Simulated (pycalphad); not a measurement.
CALPHAD calculation (pycalphad, COST 507 light-alloy database (1999)), 1 atm. The data set is of 1999 and partly superseded. Amounts are mole fractions of atoms.

Give the equilibrium state of Al-1.71Cu (at.%) at 650 K.

fcc, fraction 0.963, with 0.50 Cu at.%; ALCU_THETA, fraction 0.037, with 32.9 Cu at.%.

Give the equilibrium state of Al-1.71Cu (at.%) at 875 K.

fcc, fraction 0.921, with 1.0 Cu at.%; liquid, fraction 0.079, with 9.7 Cu at.%.

Database names, with the compositions (at.%) that they take in these runs: ALCU_THETA: Al 67 Cu 32.
